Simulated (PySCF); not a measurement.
Gas-phase reaction: 2 CH₃CF₃ + 3 C₃H₈ → 3 CF₂ + 5 C₂H₆

Computed with PySCF (xtb for GFN2) and rigid-rotor harmonic-oscillator thermochemistry at 1 bar. † marks an energy on the PBE0/def2-TZVP geometry and frequencies; other levels use their own. MP2 freezes the core. 6-31G* has spherical d functions here. All species are closed-shell singlets. B3LYP is the form with VWN-RPA correlation. MP2 isn't extrapolated to the basis-set limit; its ΔH°(298 K) is 895.2 kJ in def2-SVP and 866.3 kJ in def2-TZVPP. The harmonic model lacks anharmonicity and excited electronic states, which grow with temperature; levels with a mode under 35 cm⁻¹ are left out. Internal rotation in CH₃CF₃, C₃H₈, C₂H₆ is treated as a harmonic vibration of one conformer, which makes the entropy rough.

ΔH° and ΔS° at 298 K: B3LYP/6-31G* 813 kJ, 484 J/K; BLYP/def2-TZVP† 695 kJ, 483 J/K; GFN2-xTB 1048 kJ, 470 J/K; MP2/def2-TZVPP† 866 kJ, 483 J/K; PBE/def2-SVP 866 kJ, 482 J/K.

Problem. With the heat capacities included, give log10 K (1 bar) at 600, 1000, 1400, 1600, 2000 K from B3LYP/6-31G*, BLYP/def2-TZVP†, GFN2-xTB, MP2/def2-TZVPP†, PBE/def2-SVP.

Solution. 
| T (K) | B3LYP/6-31G* | BLYP/def2-TZVP† | GFN2-xTB | MP2/def2-TZVPP† | PBE/def2-SVP |
|---|---|---|---|---|---|
| 600 | -45.6 | -35.4 | -66.8 | -50.3 | -50.3 |
| 1000 | -17.6 | -11.5 | -30.8 | -20.5 | -20.5 |
| 1400 | -5.9 | -1.6 | -15.7 | -8.0 | -8.0 |
| 1600 | -2.3 | 1.5 | -11.0 | -4.1 | -4.2 |
| 2000 | 2.7 | 5.6 | -4.6 | 1.2 | 1.1 |
